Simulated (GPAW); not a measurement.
## 1T-ZnBrI monolayer in an electric field

Aim: the dipole that a field along the normal induces in 1T-ZnBrI monolayer.

Method: GPAW, PAW setups; layer in a repeated cell with vacuum, relaxation of atoms and in-plane cell, in the first sound run; inputs show where later runs differ, in GPAW 26.7.0.

Most raw output is cut from this account.

## (1) The starting structure

The cell holds 3 atoms: 1 I, 1 Zn and 1 Br. Cell: a = 3.707 Å, b = 3.707 Å, c = 20.459 Å, α = 90.0°, β = 90.0°, γ = 120.0°. Vacuum lies along c.

## (2) Relaxation

Forces are removed first; all later runs use this geometry.

run.py reads:

```python
import json
import numpy as np
from ase import Atoms
from ase.filters import FrechetCellFilter
from ase.optimize import BFGS
from gpaw import GPAW, PW

slab = Atoms(
    ['I', 'Zn', 'Br'],
    positions=[
        [1.85365, 1.07020, 9.00000],
        [0.00000, 0.00000, 10.42071],
        [-0.00000, 2.14041, 11.45912]],
    cell=[[3.7073, 0.0, 0.0], [-1.85365, 3.21061, 0.0], [0.0, 0.0, 20.4591]],
    pbc=[True, True, True])

slab.calc = GPAW(mode=PW(600), xc='PBE', kpts={'size': (9, 9, 1), 'gamma': True},
                 occupations={'name': 'fermi-dirac', 'width': 0.05}, nbands='160%',
                 convergence={'density': 1e-05}, maxiter=200,
                 symmetry={'tolerance': 1e-3}, txt='slab.txt')
result = {}
# The in-plane cell is free; stress needs a cell that repeats along all three vectors
path = []
opt = BFGS(FrechetCellFilter(slab, mask=[1, 1, 0, 0, 0, 1]), maxstep=0.2)
opt.attach(lambda: path.append((slab.get_potential_energy(), slab.positions.tolist(), slab.get_forces().tolist())))
result['relaxed'] = bool(opt.run(fmax=0.02, steps=45))
result['path'] = path
result['cell'] = slab.cell.tolist()
print('in-plane lattice', slab.cell.cellpar().round(4)[[0, 1, 5]])
energy = slab.get_potential_energy()
fermi = slab.calc.get_fermi_level()
v = slab.calc.get_electrostatic_potential().mean((0, 1)) - fermi
n = slab.calc.get_pseudo_density().mean((0, 1))
L = slab.cell[2, 2]
z = np.arange(len(v)) * L / len(v)
low, high = slab.positions[:, 2].min(), slab.positions[:, 2].max()
below, above = np.interp([low - 6.8, high + 6.8], z, v)
slopes = [np.interp(x, z, np.gradient(v, z)) for x in (low - 6.8, high + 6.8)]
eps = np.array([[slab.calc.get_eigenvalues(k, s) for k in range(len(slab.calc.get_ibz_k_points()))]
                for s in range(slab.calc.get_number_of_spins())]) - fermi
top, bottom = eps[eps < 0].max(), eps[eps > 0].min()
dipole = slab.get_dipole_moment()[2]
print(f'energy {energy:.4f} eV, Fermi level {fermi:.4f} eV, dipole {dipole:.5f} e A')
print(f'potential 6.8 A off the faces, from the Fermi level: lower {below:.4f} eV, upper {above:.4f} eV')
print(f'slope of the potential there: lower {slopes[0]:.5f}, upper {slopes[1]:.5f} eV/A')
print(f'nearest levels on the mesh: {top:.4f} and {bottom:.4f} eV')
print('magnetic moment', round(slab.get_magnetic_moment(), 3))
result.update(energy=energy, fermi=fermi, dipole=dipole, below=below, above=above, slopes=slopes, edges=[top, bottom],
              z=z.tolist(), v=v.tolist(), n=n.tolist(), positions=slab.positions.tolist(),
              forces=slab.get_forces(apply_constraint=False).tolist(), moments=slab.get_magnetic_moments().tolist())
json.dump(result, open('result.json', 'w'))
```

The run is started by

```console
$ OMP_NUM_THREADS=1 OPENBLAS_NUM_THREADS=1 python run.py
```

It took 9.8 min on 1 thread of Arm Neoverse V1, shared host; peak memory 0.43 GiB.

Numbers from this step:

```yaml
dipole_along_the_normal: -0.03739 e·Å
levels_nearest_the_fermi_level_on_the_mesh: -1.207, 1.057 eV from the Fermi level
```

Table of electrostatic potential energy of an electron (without an applied field's), less the Fermi level, planar mean by z:

z (Å), electrostatic potential energy of an electron (without an applied field's), less the Fermi level, planar mean (eV) and a bar from the least value:
```
        0        4.9 ##############################
        1        4.9 ##############################
        2        4.9 ##############################
        3        4.9 ##############################
        4        4.8 ##############################
        5        4.8 ##############################
        6        4.8 #############################
        7        4.4 #############################
        8       -2.0 ##################
        9      -12.6 
       10       -4.1 ##############
       11       -2.8 #################
       12       -9.1 ######
       13        4.1 ############################
       14        5.1 ##############################
       15        5.1 ##############################
       16        5.0 ##############################
       17        5.0 ##############################
       18        5.0 ##############################
       19        5.0 ##############################
       20        4.9 ##############################
```

Pseudo valence density, planar mean against z:

z (Å), pseudo valence density, planar mean (e/Å³) and a bar:
```
        5       0.00 
        6       0.00 
        7       0.02 #
        8       0.23 #############
        9       0.26 ##############
       10       0.56 ##############################
       11       0.33 ##################
       12       0.29 ################
       13       0.05 ###
       14       0.00 
       15       0.00
```

The relaxation lowered the energy of the cell by 1.77 eV (energies extrapolated to zero smearing; the optimiser's log prints free energies). The largest force left on a free atom is 0.0092 eV/Å.

## (3) Plane waves, PBE

With the geometry fixed, the planar mean of the potential gives the vacuum level on each side.

This step: GPAW, PAW setups; slab in vacuum (GPAW 26.7.0).

The cell differs from the one that the last finished run ended in (c 20.459 → 21.095 Å).

Edit run.py of step 2 so:

```diff
@@ -3,4 +3,2 @@
 from ase import Atoms
-from ase.filters import FrechetCellFilter
-from ase.optimize import BFGS
 from gpaw import GPAW, PW
@@ -10,21 +8,14 @@
     positions=[
-        [1.85365, 1.07020, 9.00000],
-        [0.00000, 0.00000, 10.42071],
-        [-0.00000, 2.14041, 11.45912]],
-    cell=[[3.7073, 0.0, 0.0], [-1.85365, 3.21061, 0.0], [0.0, 0.0, 20.4591]],
-    pbc=[True, True, True])
+        [1.98229, 1.14447, 9.00000],
+        [-0.00000, -0.00000, 10.65770],
+        [-0.00000, 2.28896, 12.09522]],
+    cell=[[3.96459, -0.0, 0.0], [-1.98229, 3.43343, 0.0], [0.0, 0.0, 21.0952]],
+    pbc=[True, True, False])
 
-slab.calc = GPAW(mode=PW(600), xc='PBE', kpts={'size': (9, 9, 1), 'gamma': True},
+slab.calc = GPAW(mode=PW(400), xc='PBE', kpts={'size': (9, 9, 1), 'gamma': True},
                  occupations={'name': 'fermi-dirac', 'width': 0.05}, nbands='160%',
                  convergence={'density': 1e-05}, maxiter=200,
+                 poissonsolver={'dipolelayer': 'xy'},
                  symmetry={'tolerance': 1e-3}, txt='slab.txt')
 result = {}
-# The in-plane cell is free; stress needs a cell that repeats along all three vectors
-path = []
-opt = BFGS(FrechetCellFilter(slab, mask=[1, 1, 0, 0, 0, 1]), maxstep=0.2)
-opt.attach(lambda: path.append((slab.get_potential_energy(), slab.positions.tolist(), slab.get_forces().tolist())))
-result['relaxed'] = bool(opt.run(fmax=0.02, steps=45))
-result['path'] = path
-result['cell'] = slab.cell.tolist()
-print('in-plane lattice', slab.cell.cellpar().round(4)[[0, 1, 5]])
 energy = slab.get_potential_energy()
```

Wall time 23 s (1 thread); peak memory 0.22 GiB.

This step gave:

```yaml
dipole_along_the_normal: -0.02829 e·Å
levels_nearest_the_fermi_level_on_the_mesh: -1.205, 1.059 eV from the Fermi level
upper_work_function: 5.134 eV
lower_work_function: 4.755 eV
upper_ionisation_energy: 6.338 eV
```

The electrostatic potential energy of an electron (without an applied field's), less the Fermi level, planar mean by z:

z (Å), electrostatic potential energy of an electron (without an applied field's), less the Fermi level, planar mean (eV) and a bar from the least value:
```
      0.0        4.9 ##############################
      0.5        4.8 #############################
      1.0        4.8 #############################
      1.5        4.8 #############################
      2.0        4.8 #############################
      2.5        4.8 #############################
      3.0        4.8 #############################
      3.5        4.8 #############################
      4.0        4.8 #############################
      4.5        4.8 #############################
      5.0        4.8 #############################
      5.5        4.8 #############################
      6.0        4.7 #############################
      6.5        4.7 #############################
      7.0        4.6 #############################
      7.5        4.1 #############################
      8.0        1.7 #########################
      8.5       -6.5 ##############
      9.0      -16.4 
      9.5       -7.6 ############
     10.0       -2.4 ####################
     10.5       -5.8 ###############
     11.0       -4.4 #################
     11.5       -3.8 ##################
     12.0      -10.9 ########
     12.5       -4.7 ################
     13.0        2.7 ###########################
     13.5        4.6 #############################
     14.0        5.0 ##############################
     14.5        5.1 ##############################
     15.0        5.1 ##############################
     15.5        5.1 ##############################
     16.0        5.1 ##############################
     16.5        5.1 ##############################
     17.0        5.1 ##############################
     17.5        5.1 ##############################
     18.0        5.1 ##############################
     18.5        5.1 ##############################
     19.0        5.1 ##############################
     19.5        5.1 ##############################
     20.0        5.1 ##############################
     20.5        5.1 ##############################
```

Pseudo valence density, planar mean against z:

```
z (Å)  pseudo valence density, planar mean (e/Å³)
 0.00                                           0
 0.65                                           0
 1.08                                           0
 1.72                                           0
 2.15                                           0
 2.80                                           0
 3.44                                      1.3e-6
 3.87                                      1.9e-6
 4.52                                      3.6e-6
 5.17                                      3.4e-5
 5.60                                      1.2e-4
 6.24                                      8.0e-4
 6.67                                     0.00288
 7.32                                      0.0197
 7.96                                       0.118
 8.40                                       0.266
 9.04                                       0.142
 9.69                                       0.306
10.12                                       0.327
10.76                                        1.04
11.19                                       0.358
11.84                                       0.325
12.48                                       0.293
12.92                                       0.154
13.56                                      0.0226
14.21                                     0.00290
14.64                                      7.5e-4
15.28                                      9.9e-5
15.71                                      2.5e-5
16.36                                      4.7e-6
17.01                                           0
17.44                                           0
18.08                                           0
18.73                                           0
19.16                                           0
19.80                                           0
20.23                                           0
20.88                                           0
```

The layer is gapped, so the Fermi level lies somewhere inside the gap, set by smearing and numerics, and these work functions are no property of the material; the band edges below the vacuum level are. The potential is flat to 4.5e-5 eV/Å where it is read, so the vacuum is wide enough.

## (4) In a field

A uniform field along the normal polarises the slab; the atoms stay fixed, so this is the electronic response alone.

Edit run.py of step 3 so:

```diff
@@ -4,2 +4,3 @@
 from gpaw import GPAW, PW
+from gpaw.external import ConstantElectricField
 
@@ -18,2 +19,3 @@
                  poissonsolver={'dipolelayer': 'xy'},
+                 external=ConstantElectricField(-0.2, [0, 0, 1]),
                  symmetry={'tolerance': 1e-3}, txt='slab.txt')
```

The job ended after 63 s (1 thread; peak memory 0.32 GiB).

Numbers from this step:

```yaml
dipole_along_the_normal: -0.1029 e·Å
levels_nearest_the_fermi_level_on_the_mesh: -1.136, 1.096 eV from the Fermi level
potential_below_the_slab_the_applied_field_s_own_ramp_left_out: 4.268 eV from the Fermi level
potential_above_the_slab_the_applied_field_s_own_ramp_left_out: 5.635 eV from the Fermi level
```

Table of electrostatic potential energy of an electron (without an applied field's), less the Fermi level, planar mean by z:

z (Å), electrostatic potential energy of an electron (without an applied field's), less the Fermi level, planar mean (eV) and a bar from the least value:
```
      0.0        5.0 #############################
      0.5        4.3 ############################
      1.0        4.3 ############################
      1.5        4.3 ############################
      2.0        4.3 ############################
      2.5        4.3 ############################
      3.0        4.3 ############################
      3.5        4.3 ############################
      4.0        4.3 ############################
      4.5        4.3 ############################
      5.0        4.3 ############################
      5.5        4.3 ############################
      6.0        4.3 ############################
      6.5        4.2 ############################
      7.0        4.1 ############################
      7.5        3.6 ###########################
      8.0        1.3 ########################
      8.5       -6.8 #############
      9.0      -16.7 
      9.5       -7.8 ############
     10.0       -2.5 ###################
     10.5       -5.8 ###############
     11.0       -4.3 #################
     11.5       -3.6 ##################
     12.0      -10.6 ########
     12.5       -4.3 #################
     13.0        3.2 ###########################
     13.5        5.1 #############################
     14.0        5.5 ##############################
     14.5        5.6 ##############################
     15.0        5.6 ##############################
     15.5        5.6 ##############################
     16.0        5.6 ##############################
     16.5        5.6 ##############################
     17.0        5.6 ##############################
     17.5        5.6 ##############################
     18.0        5.6 ##############################
     18.5        5.6 ##############################
     19.0        5.6 ##############################
     19.5        5.6 ##############################
     20.0        5.6 ##############################
     20.5        5.6 ##############################
```

Force by atom:

```
atom  x (eV/Å)  y (eV/Å)  z (eV/Å)    size
  I1    0.0000    0.0000    0.0222  0.0222
 Zn2    0.0000    0.0000   -0.0716  0.0716
 Br3    0.0000    0.0000    0.0490  0.0490
```

The dipole is now -0.103 e Å, against -0.028 in the run without a field.

## (5) Field on

Edit run.py of step 4 so:

```diff
@@ -19,3 +19,3 @@
                  poissonsolver={'dipolelayer': 'xy'},
-                 external=ConstantElectricField(-0.2, [0, 0, 1]),
+                 external=ConstantElectricField(-0.1, [0, 0, 1]),
                  symmetry={'tolerance': 1e-3}, txt='slab.txt')
```

Elapsed: 63 s, on 1 thread; peak memory 0.32 GiB.

This step gave:

```
dipole along the normal                                         : -0.06569 e·Å
levels nearest the Fermi level on the mesh                      : -1.189, 1.059 eV from the Fermi level
potential below the slab, the applied field's own ramp left out : 4.492 eV from the Fermi level
potential above the slab, the applied field's own ramp left out : 5.365 eV from the Fermi level
```

The electrostatic potential energy of an electron (without an applied field's), less the Fermi level, planar mean by z:

```
z (Å)  electrostatic potential energy of an electron (without an applied field's), less the Fermi level, planar mean (eV)
  0.0                                                                                                                4.93
  0.5                                                                                                                4.49
  1.0                                                                                                                4.49
  1.5                                                                                                                4.49
  2.0                                                                                                                4.49
  2.5                                                                                                                4.49
  3.0                                                                                                                4.49
  3.5                                                                                                                4.49
  4.0                                                                                                                4.49
  4.5                                                                                                                4.49
  5.0                                                                                                                4.49
  5.5                                                                                                                4.49
  6.0                                                                                                                4.48
  6.5                                                                                                                4.46
  7.0                                                                                                                4.34
  7.5                                                                                                                3.81
  8.0                                                                                                                1.51
  8.5                                                                                                               -6.69
  9.0                                                                                                               -16.6
  9.5                                                                                                               -7.72
 10.0                                                                                                               -2.45
 10.5                                                                                                               -5.81
 11.0                                                                                                               -4.38
 11.5                                                                                                               -3.70
 12.0                                                                                                               -10.7
 12.5                                                                                                               -4.54
 13.0                                                                                                                2.92
 13.5                                                                                                                4.85
 14.0                                                                                                                5.26
 14.5                                                                                                                5.34
 15.0                                                                                                                5.36
 15.5                                                                                                                5.36
 16.0                                                                                                                5.36
 16.5                                                                                                                5.37
 17.0                                                                                                                5.37
 17.5                                                                                                                5.37
 18.0                                                                                                                5.37
 18.5                                                                                                                5.37
 19.0                                                                                                                5.37
 19.5                                                                                                                5.37
 20.0                                                                                                                5.37
 20.5                                                                                                                5.37
```

The dipole is now -0.0657 e Å, against -0.028 in the run without a field.

[end of part 1 of 2]

[Logs are printed without paths, hosts, clocks, repeated set-up lines and the standing remarks that a program may print on its own settings, such as how far it seeks lower states.]

[Hosts, paths, dates, database ids (printed as entryN), source tags and the programs' standing remarks are cut or masked in the printed files.]
